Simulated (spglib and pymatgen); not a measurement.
```cif
data_Ba4Mn12O24
_chemical_formula_sum 'Ba4 Mn12 O24'
_space_group_name_H-M_alt 'C2/m'
_space_group_IT_number 12
_space_group_name_Hall '-C 2y'
_cell_length_a 21.26055
_cell_length_b 4.05609
_cell_length_c 5.78279
_cell_angle_alpha 90.000
_cell_angle_beta 98.016
_cell_angle_gamma 90.000
loop_
_atom_site_label
_atom_site_type_symbol
_atom_site_symmetry_multiplicity
_atom_site_Wyckoff_symbol
_atom_site_fract_x
_atom_site_fract_y
_atom_site_fract_z
_atom_site_occupancy
Ba1 Ba 4 i 0.06780 0.00000 0.28440 1
Mn1 Mn 4 i 0.43680 0.00000 0.21780 1
Mn2 Mn 4 i 0.29390 0.00000 0.14740 1
Mn3 Mn 4 i 0.29430 0.00000 0.64820 1
O1 O 2 b 0.00000 0.50000 0.00000 1
O2 O 2 d 0.00000 0.50000 0.50000 1
O3 O 4 i 0.35500 0.00000 0.42550 1
O4 O 4 i 0.14380 0.50000 0.06500 1
O5 O 4 i 0.06400 0.00000 0.78120 1
O6 O 4 i 0.22680 0.00000 0.36120 1
O7 O 4 i 0.27080 0.50000 0.13510 1
```

Problem. Decompose the zone-centre vibrations into irreducible representations and say which are IR or Raman active.

Solution. Point group 2/m, 20 atoms in the primitive cell, 60 modes. Γ = 18Ag + 9Bg + 11Au + 22Bu. Acoustic: Au + 2Bu. IR active: 10Au + 20Bu. Raman active: 18Ag + 9Bg. Silent: none. (Labels as in phonopy's character tables, standard setting.)

The structure is the DFT-relaxed one (GGA, GGA+U or r2SCAN) of Materials Project entry mp-30153. Worked out with spglib and pymatgen to 0.01 Å.
